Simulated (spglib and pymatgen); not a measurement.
Simulated powder pattern, Co Kα, λ = 1.79026 Å (kinematic, ideal powder, no thermal factors, no anomalous dispersion; the 14 strongest lines at most, above 1 %, up to 2θ = 90°):

```json
[
 {"2θ (°)": "20.50", "I/Imax (%)": "23"},
 {"2θ (°)": "25.27", "I/Imax (%)": "14"},
 {"2θ (°)": "33.05", "I/Imax (%)": "16"},
 {"2θ (°)": "35.76", "I/Imax (%)": "35"},
 {"2θ (°)": "41.69", "I/Imax (%)": "20"},
 {"2θ (°)": "42.18", "I/Imax (%)": "10"},
 {"2θ (°)": "44.41", "I/Imax (%)": "100"},
 {"2θ (°)": "47.44", "I/Imax (%)": "57"},
 {"2θ (°)": "59.67", "I/Imax (%)": "16"},
 {"2θ (°)": "69.00", "I/Imax (%)": "10"},
 {"2θ (°)": "69.35", "I/Imax (%)": "8.3"},
 {"2θ (°)": "70.97", "I/Imax (%)": "12"},
 {"2θ (°)": "72.92", "I/Imax (%)": "9.0"},
 {"2θ (°)": "79.56", "I/Imax (%)": "25"}
]
```

### Question
To which candidate does the pattern belong?
A. In3Rh, P4₂/mnm (No. 136), a = b = 7.0364 Å, c = 7.1966 Å, α = β = γ = 90.00°
B. InAs, F-43m (No. 216), a = b = c = 6.1071 Å, α = β = γ = 90.00°
C. SiRh, Pnma (No. 62), a = 5.5485 Å, b = 3.0880 Å, c = 6.3882 Å, α = β = γ = 90.00°
D. InBi, F-43m (No. 216), a = b = c = 6.7671 Å, α = β = γ = 90.00°

### Answer
A, In3Rh, P4₂/mnm (No. 136), a = b = 7.0364 Å, c = 7.1966 Å, α = β = γ = 90.00°

Other candidates: SiRh, DFT-relaxed, Materials Project mp-818; InBi, DFT-relaxed, Materials Project mp-1001833; InAs, DFT-relaxed, Materials Project mp-20305.

Coordinates from mp-18614 of the Materials Project (computed, not measured). By spglib and pymatgen, symprec 0.01 Å.
